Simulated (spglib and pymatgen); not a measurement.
The cell below is in an arbitrary setting: basis, origin, orientation and order of atoms are not standard.

```xyz
8
Lattice="3.7694 -4.2398 0.0000 -3.7694 -4.2398 10.6837 -3.7694 0.0000 0.0000" Properties=species:S:1:pos:R:3 pbc="T T T"
Au    -1.3238    -2.0413     1.9403
Au    -3.2085    -4.1612     9.2733
Au    -1.3238    -4.1612     3.9495
Au    -3.2085    -6.2811     7.3089
In    -5.0932    -6.2811     9.7977
In    -3.2085    -2.0413     4.5048
In    -1.3238    -4.1612     6.7466
Sn     0.5609    -4.1612     1.3892
```

**Question.** Determine the space group and list the independent atoms.

**Answer.** Orthorhombic, point group mm2, Pearson symbol oP8; the primitive cell holds 8 atoms. Sites, in one of the equivalent choices of origin:

Space group Pmm2 (No. 25); a = 3.769 Å, b = 4.240 Å, c = 10.684 Å, α = 90.00°, β = 90.00°, γ = 90.00°

```
atom  site  symmetry       x       y       z
----  ----  --------  ------  ------  ------
In      1b       mm2  0.0000  0.5000  0.8560
In      1a       mm2  0.0000  0.0000  0.1416
In      1c       mm2  0.5000  0.0000  0.6462
Sn      1d       mm2  0.5000  0.5000  0.3546
Au      1d       mm2  0.5000  0.5000  0.0925
Au      1b       mm2  0.0000  0.5000  0.5942
Au      1a       mm2  0.0000  0.0000  0.4062
Au      1c       mm2  0.5000  0.0000  0.9087
```

Structure: Materials Project mp-1223891, relaxed with DFT. Analysis: spglib and pymatgen, 0.01 Å.
